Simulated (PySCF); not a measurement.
C3H2F3, SMILES [CH]=CC(F)(F)F (connectivity only; charge and spin as stated), charge +1, multiplicity 1.

Geometry: B3LYP-D3(BJ)/def2-SVP. The spin state was assumed, not searched. The isomer is the one that the SMILES or the coordinates give; other isomers of the formula were not compared.

These are B3LYP-D3(BJ)/def2-SVP run with PySCF values and carry that method's errors.

Frequencies are harmonic and unscaled.

Task: List the normal modes with their intensities. (An estimate is asked for; the answer gives what the named calculation found.)

Result: 
```
mode  ν (cm⁻¹)  IR (km/mol)  Raman (Å⁴/amu)  depolarisation  moving atoms (share of kinetic energy)
----  --------  -----------  --------------  --------------  --------------------------------------
1           81          1.7             5.0            0.75                  C 44 %, F 29 %, H 27 %
2          157         23.5             2.5            0.74                  C 51 %, H 25 %, F 24 %
3          335         36.6             0.6            0.45                  F 62 %, C 28 %, H 10 %
4          342          4.8             1.7            0.75                  F 54 %, H 27 %, C 19 %
5          508         29.1            11.4            0.20                   C 68 %, F 24 %, H 8 %
6          545          0.0             0.7            0.75                    F 82 %, H 9 %, C 9 %
7          557         17.0             1.1            0.64                          F 85 %, C 10 %
8          677         64.5             1.0            0.75                          H 78 %, C 22 %
9          746         30.1             1.6            0.75                  H 46 %, C 43 %, F 11 %
10         776        229.0            10.8            0.11                   F 55 %, C 36 %, H 9 %
11         876         69.4             6.1            0.74                  H 65 %, F 24 %, C 10 %
12        1057        136.1             1.8            0.71                          H 58 %, C 38 %
13        1077        320.3             2.6            0.50                  C 51 %, F 35 %, H 14 %
14        1328        324.9             3.2            0.75                          C 74 %, F 26 %
15        1331        290.3             1.9            0.42                          C 75 %, F 23 %
16        1810        129.5            21.4            0.23                          C 89 %, H 11 %
17        3060        247.0            50.7            0.48                           H 92 %, C 8 %
18        3298        161.6            41.4            0.21                          H 87 %, C 13 %
```
